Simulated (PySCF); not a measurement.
Gas-phase reaction: (CH3)2Si + 3 CH4 = CH3SiH3 + 2 C2H6

Method: PySCF energies (xtb for GFN2) plus ideal-gas RRHO corrections (1 bar). † marks an energy on the PBE0/def2-TZVP geometry and frequencies; other levels use their own. MP2 and CCSD(T) freeze the core. 6-31G* has spherical d functions here. All species are closed-shell singlets. B3LYP is the form with VWN-RPA correlation. No R ln 2 is added for the mirror-image form of (CH3)2Si. (CH3)2Si: computed as isolated molecules; such fragments, hydroxides, amides, oligomers or adducts are transient or little studied in the gas. MP2 isn't extrapolated to the basis-set limit; its ΔH°(298 K) is -144.2 kJ in def2-SVP and -128.8 kJ in def2-TZVPP. CCSD(T) isn't extrapolated to the basis-set limit; its ΔH°(298 K) is -133.8 kJ in def2-SVP and -119.2 kJ in def2-TZVPP. The harmonic model lacks anharmonicity and excited electronic states, which grow with temperature; levels with a mode under 35 cm⁻¹ are left out. Internal rotation in (CH3)2Si, CH3SiH3, C2H6 is treated as a harmonic vibration of one conformer, which makes the entropy rough.

```json
[
 {"level": "B3LYP/6-31G*", "ΔE electronic, kJ": "-122", "ΔH°(298 K), kJ": "-121", "ΔS°(298 K), J/K": "-148", "ΔG°(1400 K), kJ": "86"},
 {"level": "B3LYP/def2-TZVP†", "ΔE electronic, kJ": "-115", "ΔH°(298 K), kJ": "-112", "ΔS°(298 K), J/K": "-145", "ΔG°(1400 K), kJ": "92"},
 {"level": "BLYP/def2-TZVP†", "ΔE electronic, kJ": "-99", "ΔH°(298 K), kJ": "-96", "ΔS°(298 K), J/K": "-145", "ΔG°(1400 K), kJ": "108"},
 {"level": "CCSD(T)/def2-TZVPP†", "ΔE electronic, kJ": "-122", "ΔH°(298 K), kJ": "-119", "ΔS°(298 K), J/K": "-145", "ΔG°(1400 K), kJ": "84"},
 {"level": "GFN2-xTB", "ΔE electronic, kJ": "-189", "ΔH°(298 K), kJ": "-194", "ΔS°(298 K), J/K": "-150", "ΔG°(1400 K), kJ": "11"},
 {"level": "M06-2X/def2-TZVP†", "ΔE electronic, kJ": "-118", "ΔH°(298 K), kJ": "-115", "ΔS°(298 K), J/K": "-145", "ΔG°(1400 K), kJ": "88"},
 {"level": "MP2/def2-SVP†", "ΔE electronic, kJ": "-147", "ΔH°(298 K), kJ": "-144", "ΔS°(298 K), J/K": "-145", "ΔG°(1400 K), kJ": "59"},
 {"level": "PBE/def2-SVP", "ΔE electronic, kJ": "-137", "ΔH°(298 K), kJ": "-135", "ΔS°(298 K), J/K": "-146", "ΔG°(1400 K), kJ": "70"},
 {"level": "r2SCAN/def2-TZVP†", "ΔE electronic, kJ": "-132", "ΔH°(298 K), kJ": "-129", "ΔS°(298 K), J/K": "-145", "ΔG°(1400 K), kJ": "74"},
 {"level": "ωB97X-V/def2-TZVP†", "ΔE electronic, kJ": "-141", "ΔH°(298 K), kJ": "-138", "ΔS°(298 K), J/K": "-145", "ΔG°(1400 K), kJ": "66"}
]
```
ΔH° is lowest at GFN2-xTB and highest at BLYP/def2-TZVP†. No reference value is set beside these.
